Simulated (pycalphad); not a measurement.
CALPHAD calculation (pycalphad, COST 507 light-alloy database (1999)), 1 atm. The data set is of 1999 and partly superseded. Amounts are mole fractions of atoms.

Q: Give the equilibrium state of Al-0.13Cr (at.%) at 550 K.

A: 
```
T = 550.00 K, P = 101325 Pa, N = 1 mol of atoms
G = -17824 J/mol, H = 6446 J/mol, S = 44.13 J/(mol K)  (SER reference)
chemical potentials (J/mol): Al -17722, Cr -96142
phase             fraction      x(Al)      x(Cr)
FCC_A1              0.9906     1.0000    4.4e-05
AL13CR2             0.0094     0.8667     0.1333
```

Database names, with the compositions (at.%) that they take in these runs: AL13CR2: Al 87 Cr 13. FCC_A1 is fcc.
